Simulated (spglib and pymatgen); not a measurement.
**Sm₃SbO₇: one structure**

Space group Cmcm (No. 63); a = 7.567 Å, b = 10.735 Å, c = 7.614 Å, α = β = γ = 90.00°

```tsv
atom	site	symmetry	x	y	z
Sm	4b	2/m..	0.0000	0.5000	0.0000
Sm	8g	..m	0.2660	0.2664	0.2500
Sb	4a	2/m..	0.0000	0.0000	0.0000
O	16h	1	0.1925	0.1228	0.0289
O	4c	m2m	0.0000	0.0636	0.7500
O	4c	m2m	0.0000	0.3702	0.2500
O	4c	m2m	0.0000	0.6353	0.2500
```

### Question
Treat the ions as point charges Sm +3, Sb +5, O -2: what are the Madelung potentials and the lattice sum per formula unit?

### Answer
Ewald energy -426.44 eV per Sm3SbO7 (-41145 kJ/mol). Potentials: Sm (4b) -30.65 V, Sm (8g) -30.96 V, Sb (4a) -50.97 V, O (16h) 23.12 V, O (4c at 0.000, 0.064, 0.750) 27.19 V, O (4c at 0.000, 0.370, 0.250) 20.76 V, O (4c at 0.000, 0.635, 0.250) 19.76 V (zero of potential: the cell average). This is the point-charge term alone, without repulsion, polarisation or covalency.

Structure: Materials Project mp-1191139, relaxed with DFT. By spglib and pymatgen, symprec 0.01 Å.
